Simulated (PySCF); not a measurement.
Cartesian coordinates (Å):
SMILES: [AlH2]
```xyz
3

Al    -0.0015     0.5497     0.0000
H      1.3726    -0.2710     0.0000
H     -1.3711    -0.2787     0.0000
```
Charge 0, spin multiplicity 2.

Task: Give the highest occupied spin orbital, dipole moment and total energy at the level r2SCAN-D4/def2-TZVP in PySCF.

Result: 
```json
{
 "highest_occupied_spin_orbital": "-4.93 eV",
 "dipole_moment": "0.46 D",
 "total_energy": "-243.5335 Ha"
}
```
